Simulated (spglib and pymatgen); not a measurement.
```yaml
crystal:
  lattice:
    - [-2.10929, 2.10929, 5.31016]
    - [2.10929, -2.10929, 5.31016]
    - [2.10929, 2.10929, -5.31016]
  atoms:
    - { symbol: La, position: [0.00000, 0.00000, 0.00000] }
    - { symbol: Mn, position: [0.25000, 0.75000, 0.50000] }
    - { symbol: Cu, position: [0.75000, 0.25000, 0.50000] }
    - { symbol: Ge, position: [0.62294, 0.62294, 0.00000] }
    - { symbol: Ge, position: [0.37706, 0.37706, 0.00000] }
```

Problem. Determine the space group and list the independent atoms.

Solution. Tetragonal, point group -42m, Pearson symbol tI10; the primitive cell holds 5 atoms. Sites, in one of the equivalent choices of origin:

Space group I-4m2 (No. 119); a = 4.219 Å, b = 4.219 Å, c = 10.620 Å, α = 90.00°, β = 90.00°, γ = 90.00°

| atom | site | symmetry | x | y | z |
|---|---|---|---|---|---|
| La | 2a | -4m2 | 0.0000 | 0.0000 | 0.0000 |
| Mn | 2d | -4m2 | 0.5000 | 0.0000 | 0.2500 |
| Cu | 2c | -4m2 | 0.0000 | 0.5000 | 0.2500 |
| Ge | 4e | 2mm. | 0.0000 | 0.0000 | 0.3771 |

The structure is the DFT-relaxed one (GGA, GGA+U or r2SCAN) of Materials Project entry mp-1222995. (spglib and pymatgen; tolerance 0.01 Å.)
